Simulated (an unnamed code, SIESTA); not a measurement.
A SIESTA input for a self-consistent single point of VB₄Os (P1, 6 atoms in the cell) (DFT, LDA PW92, numerical atomic orbitals TZP, PseudoDojo LDA standard norm-conserving potentials (rewritten from UPF to PSML)):

```
# files in the folder: V.psml B.psml Os.psml (PseudoDojo LDA standard)
SystemName  VB4Os
SystemLabel siesta

NumberOfAtoms                6
NumberOfSpecies              3
%block ChemicalSpeciesLabel
  1 23 V
  2 5 B
  3 76 Os
%endblock ChemicalSpeciesLabel
LatticeConstant              1.0 Bohr
%block LatticeVectors
     5.328914288    0.000000000    0.000000000
    -2.664457144    4.614973868    0.000000000
     0.000000000    0.000000000   13.803761480
%endblock LatticeVectors
AtomicCoordinatesFormat      Ang
%block AtomicCoordinatesAndAtomicSpecies
     0.016558688    0.044813251    0.022644372  1
     0.004335658    0.081003308    5.182602719  2
     0.045200818    0.025955053    2.071105359  2
    -0.054368443    1.480190216    5.776089785  2
    -0.045371425    1.592330797    1.479583240  2
     0.033640474    1.659987816    3.729557221  3
%endblock AtomicCoordinatesAndAtomicSpecies

XC.functional                LDA
XC.authors                   PW92
PAO.BasisSize                TZP
PAO.EnergyShift              0.005 Ry
MeshCutoff                   350 Ry
%block kgrid.MonkhorstPack
    8   0   0  0.0
    0   8   0  0.0
    0   0   3  0.0
%endblock kgrid.MonkhorstPack
OccupationFunction           FD
ElectronicTemperature        50.0 meV

MaxSCFIterations             150
SCF.Mixer.Method             Pulay
SCF.Mixer.Weight             0.25
SCF.Mixer.History            6
SCF.DM.Tolerance             1.0E-05
Diag.ParallelOverK           true
WriteForces                  true
```

Q: Give the unnamed-code input for the same structure, mesh, smearing and functional.

A: One input that does it (others would too):

Input for the unnamed code:
```yaml
crystal:
  lattice:
    - [2.819940, 0.000000, 0.000000]
    - [-1.409970, 2.442139, 0.000000]
    - [0.000000, 0.000000, 7.304636]
  atoms:
    - { symbol: V, position: [0.015047, 0.018350, 0.003100] }
    - { symbol: B, position: [0.018122, 0.033169, 0.709495] }
    - { symbol: B, position: [0.021343, 0.010628, 0.283533] }
    - { symbol: B, position: [0.283772, 0.606104, 0.790743] }
    - { symbol: B, position: [0.309922, 0.652023, 0.202554] }
    - { symbol: Os, position: [0.351793, 0.679727, 0.510574] }
basis:
  ecutwfc: 420.0
kpoints:
  mp_grid: { grid: [8, 8, 3] }
hamiltonian:
  xc: lda
  pseudopotentials: { paw: { folder: ./paw }, kind: paw }
scf:
  occupations: { method: fermi_dirac, width: 0.05 }
output:
  forces: true
  eigenvalues: true
  stress: true
```

Basis, cutoffs, solver keys and any potentials are the target program's own. This input uses DFT, LDA (PW92), plane waves, PAW files made with PBE. LDA parametrisations can differ slightly between programs.

The starting cell comes from a database of computed structures (which also holds hypothetical and non-ambient phases and stackings), without a prior relaxation at this level. Its atoms were displaced at random from the sites of space group no. 187. For this run, on top of that: lattice scaled by 0.98.
